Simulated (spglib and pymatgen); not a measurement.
La2Au in Pnma

Space group Pnma (No. 62); a = 7.4624 Å, b = 5.1779 Å, c = 9.4886 Å, α = β = γ = 90.00°

```csv
atom,site,symmetry,x,y,z
La,4c,.m.,0.1492,0.7500,0.0928
La,4c,.m.,0.0000,0.2500,0.3279
Au,4c,.m.,0.2416,0.7500,0.4091
```

The cell is strained by -2 % along [110]; perpendicular directions and fractional coordinates are kept.

Q: What space group results, and how do the sites split?

A: Monoclinic, point group 2/m (order 4, from 8), Pearson symbol mP12. (No energy is implied.) Sites in one of the equivalent settings:

Space group P2₁/c (No. 14); a = 5.1444 Å, b = 9.4886 Å, c = 7.3620 Å, α = γ = 90.00°, β = 91.08°

```tsv
atom	site	symmetry	x	y	z
La	4e	1	0.2500	0.4072	0.3508
La	4e	1	0.2500	0.6722	0.0000
Au	4e	1	0.2500	0.0909	0.2584
```

Structure: Materials Project mp-1103395, relaxed with DFT. Analysis: spglib and pymatgen, 0.01 Å.
